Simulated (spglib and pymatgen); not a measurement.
A powder of La3Tl is tetragonal.

Simulated powder pattern, Cu Kα, λ = 1.54184 Å (kinematic, ideal powder, no thermal factors, no anomalous dispersion; the 18 strongest lines at most, above 1 %, up to 2θ = 90°):

```json
[
 {"2θ (°)": "19.73", "I/Imax (%)": "3.4"},
 {"2θ (°)": "30.56", "I/Imax (%)": "100"},
 {"2θ (°)": "31.22", "I/Imax (%)": "1.2"},
 {"2θ (°)": "34.12", "I/Imax (%)": "19"},
 {"2θ (°)": "36.07", "I/Imax (%)": "32"},
 {"2θ (°)": "41.45", "I/Imax (%)": "1.2"},
 {"2θ (°)": "50.50", "I/Imax (%)": "25"},
 {"2θ (°)": "51.94", "I/Imax (%)": "11"},
 {"2θ (°)": "58.89", "I/Imax (%)": "16"},
 {"2θ (°)": "61.47", "I/Imax (%)": "27"},
 {"2θ (°)": "63.62", "I/Imax (%)": "12"},
 {"2θ (°)": "71.86", "I/Imax (%)": "2.2"},
 {"2θ (°)": "76.52", "I/Imax (%)": "3.9"},
 {"2θ (°)": "82.34", "I/Imax (%)": "12"},
 {"2θ (°)": "83.13", "I/Imax (%)": "6.0"},
 {"2θ (°)": "84.59", "I/Imax (%)": "5.8"},
 {"2θ (°)": "86.51", "I/Imax (%)": "5.6"},
 {"2θ (°)": "87.63", "I/Imax (%)": "5.5"}
]
```

**Question.** Assign Miller indices and find the cell.

**Answer.** Centring I, a = 4.980 Å, b = 4.980 Å, c = 10.510 Å, α = 90.00°, β = 90.00°, γ = 90.00°. Lines: 19.73° (101), 30.56° (112), 31.22° (103), 34.12° (004), 36.07° (200), 41.45° (211), 50.50° (204), 51.94° (220), 58.89° (116), 61.47° (312), 63.62° (224), 71.86° (008), 76.52° (400)+(217), 82.34° (316), 83.13° (208), 84.59° (332), 86.51° (404), 87.63° (420)+(307). The structure behind the pattern has space group I4/mmm (No. 139); the lines alone need not fix it.

Coordinates from mp-1185103 of the Materials Project (computed, not measured). (spglib and pymatgen; tolerance 0.01 Å.)
